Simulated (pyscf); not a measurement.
H₃C–In(NH₂)–NH₂ + H₂O → H₂N–In(NH₂)–OH + CH₄, a four-centre exchange (singlet surface; C–In, H–O broken, In–O, C–H formed). Optimised with ωB97X-D3(BJ)/def2-SVP in PySCF. Energies in kJ/mol from the separated reactants.

Small-basis levels: PySCF, no dispersion term, spherical d functions. 

Question: Quick SVWN5/6-31G*+LANL2DZ single points give ΔE‡ = -23.3 kJ/mol and ΔE = -84.2 kJ/mol. What does ωB97M-D3(BJ)/def2-TZVP give, and how far is the quick result from it?

Answer: ωB97M-D3(BJ)/def2-TZVP gives ΔE‡ = 80.4 kJ/mol and ΔE = -49.4 kJ/mol. SVWN5/6-31G*+LANL2DZ lies 103.8 kJ/mol under it in the barrier and 34.7 kJ/mol under it in the reaction energy, so on this step it does not hold to within 12.6 kJ/mol. At SVWN5/6-31G*+LANL2DZ this geometry lies under one side, so its ΔE‡ may be no barrier of that level. ωB97M-D3(BJ)/def2-TZVP has limits of its own. On the reactant side the descent ends in an adduct with a In–O contact (not fully relaxed), 60.2 kJ/mol under the separated species and 136.0 kJ/mol under the saddle at ωB97X-D3(BJ)/def2-TZVP. What is counted as formed (In–O) is already present as a longer contact in the reactant adduct; forming that adduct is a step of its own. This is the saddle that the search found; another between the same sides may lie lower. In the def2 sets elements past Kr carry core potentials, without spin-orbit coupling.
